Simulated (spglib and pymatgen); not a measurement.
**Rb₃Sb in P6₃/mmc**

```cif
data_Rb6Sb2
_chemical_formula_sum 'Rb6 Sb2'
_space_group_name_H-M_alt 'P63/mmc'
_space_group_IT_number 194
_space_group_name_Hall '-P 6c 2c'
_cell_length_a 6.37521
_cell_length_b 6.37521
_cell_length_c 11.26663
_cell_angle_alpha 90.000
_cell_angle_beta 90.000
_cell_angle_gamma 120.000
loop_
_atom_site_label
_atom_site_type_symbol
_atom_site_symmetry_multiplicity
_atom_site_Wyckoff_symbol
_atom_site_fract_x
_atom_site_fract_y
_atom_site_fract_z
_atom_site_occupancy
Rb1 Rb 2 b 0.00000 0.00000 0.25000 1
Rb2 Rb 4 f 0.66667 0.33333 0.08234 1
Sb1 Sb 2 c 0.33333 0.66667 0.25000 1
```

### Question
Decompose the zone-centre vibrations into irreducible representations and say which are IR or Raman active.

### Answer
Point group 6/mmm, 8 atoms in the primitive cell, 24 modes. Γ = A1g + 3B1g + E1g + 3E2g + 3A2u + B2u + 3E1u + E2u. Acoustic: A2u + E1u. IR active: 2A2u + 2E1u. Raman active: A1g + E1g + 3E2g. Silent: 3B1g + B2u + E2u. (Labels as in phonopy's character tables, standard setting.)

Structure: Materials Project mp-16319, relaxed with DFT. Analysis: spglib and pymatgen, 0.01 Å.
